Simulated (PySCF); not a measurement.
Gas-phase reaction: 3 C₂H₂ (acetylene) ⇌ 2 C + C₄H₆ (butadiene)

Computed with PySCF and rigid-rotor harmonic-oscillator thermochemistry at 1 bar. 'Table' is the NASA 1993 thermochemical table (part measured, part estimated). † marks an energy on the PBE0/def2-TZVP geometry and frequencies. CCSD(T) freezes the core. Open shells (unrestricted): C (multiplicity 3, electronic degeneracy 9); the rest are closed-shell singlets. Spin-orbit splitting is ignored; it lowers the true energy and changes the entropy of C. CCSD(T) isn't extrapolated to the basis-set limit; its ΔH°(298 K) is 784.1 kJ in def2-SVP and 812.2 kJ in def2-TZVPP. The harmonic model lacks anharmonicity and excited electronic states, which grow with temperature; levels with a mode under 35 cm⁻¹ are left out. Internal rotation in C₄H₆ (butadiene) is treated as a harmonic vibration of one conformer, which makes the entropy rough.

log10 K (1 bar standard state):

```
T (K)  table  BLYP/def2-TZVP†  CCSD(T)/def2-SVP†  HF/def2-TZVP†  PBE/def2-TZVP†  PBE0/def2-QZVP†
-----  -----  ---------------  -----------------  -------------  --------------  ---------------
500    -90.2            -92.1              -82.4          -53.4           -92.5            -86.7
600    -75.2            -76.9              -68.8          -44.6           -77.2            -72.3
800    -56.6            -57.8              -51.8          -33.6           -58.1            -54.4
1400   -32.4            -33.3              -29.8          -19.5           -33.5            -31.4
2000   -22.7            -23.4              -21.0          -13.7           -23.5            -22.1
```
Ten kJ in ΔG° is worth 1.04 decades in K at 500 K and 0.26 at 2000 K.
